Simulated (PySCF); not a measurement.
Gas-phase reaction: 2 H₂O + 3 H₂SiNH → 2 SiO + SiH₄ + 3 NH₃

Energies from PySCF, thermal terms from the rigid-rotor harmonic-oscillator model, ideal gas at 1 bar. † marks an energy on the PBE0/def2-TZVP geometry and frequencies; other levels use their own. 6-31G* has spherical d functions here. All species are closed-shell singlets. B3LYP is the form with VWN-RPA correlation. H₂SiNH: computed as isolated molecules; such fragments, hydroxides, amides, oligomers or adducts are transient or little studied in the gas. The harmonic model lacks anharmonicity and excited electronic states, which grow with temperature; levels with a mode under 35 cm⁻¹ are left out.

ΔH° and ΔS° at 298 K: B3LYP/6-31G* -368 kJ, 91 J/K; B3LYP/def2-TZVP† -323 kJ, 91 J/K; HF/6-31G* -394 kJ, 93 J/K.

### Question
With the heat capacities included, give log10 K (1 bar) at 1000, 1200, 1400, 2000, 2500 K from B3LYP/6-31G*, B3LYP/def2-TZVP†, HF/6-31G*.

### Answer
```tsv
T (K)	B3LYP/6-31G*	B3LYP/def2-TZVP†	HF/6-31G*
1000	23.3	21.0	24.9
1200	20.0	18.1	21.3
1400	17.5	15.9	18.7
2000	13.1	12.0	14.0
2500	11.0	10.1	11.7
```
